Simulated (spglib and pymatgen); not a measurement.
```yaml
crystal:
  lattice:
    - [4.97330, 0.00000, 0.00000]
    - [0.00000, 4.97330, 0.00000]
    - [0.00000, 0.00000, 4.97330]
  atoms:
    - { symbol: Ce, position: [0.50000, 0.00000, 0.00000] }
    - { symbol: Ce, position: [0.00000, 0.50000, 0.00000] }
    - { symbol: Ce, position: [0.00000, 0.00000, 0.50000] }
    - { symbol: Sn, position: [0.50000, 0.50000, 0.50000] }
    - { symbol: N, position: [0.00000, 0.00000, 0.00000] }
```

Task: Give the reciprocal lattice vectors (with 2π) and the volume of the Brillouin zone.

Result: rows in 1/Å:
```
1.2634  0.0000  0.0000
0.0000  1.2634  0.0000
0.0000  0.0000  1.2634
```

Zone volume 2.017 Å⁻³.

Task: Reduce the Γ-centred 10×10×10 Monkhorst–Pack mesh by symmetry and time reversal: how many points are left?

Result: 56 of 1000.

Task: Which high-symmetry points and path would a band plot use?

Result: One answer among several that fit: the path of Hinuma et al. (seekpath, lattice type cP2): Γ–X, X–M, M–Γ, Γ–R, R–X, R–M.

```csv
point,k1,k2,k3
Γ,0.0000,0.0000,0.0000
X,0.0000,0.5000,0.0000
M,0.5000,0.5000,0.0000
R,0.5000,0.5000,0.5000
```

The structure is the DFT-relaxed one (GGA, GGA+U or r2SCAN) of Materials Project entry mp-1206922. Worked out with spglib and pymatgen to 0.01 Å.
